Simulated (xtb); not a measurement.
CH8OSi2, SMILES O[SiH2]C[SiH3]. All values are semi-empirical tight-binding results from xtb (GFN2-xTB unless named), good for trends rather than for accurate numbers. The structure is a stationary point at GFN2-xTB. Other conformers were not sampled.

The orbital gap is 5.75 eV. The dipole moment is 1.64 D and the zero-point energy comes out as 50.3 kcal/mol. The G − E(el) at 298.15 K (modified RRHO) comes out as 30.5 kcal/mol and the static polarisability (D4 model) is 77.6 bohr³. The solvation energy, GFN2-xTB/ALPB(water) comes out as -3.3 kcal/mol and the solvation energy, GFN2-xTB/ALPB(dmso) is -7.2 kcal/mol.
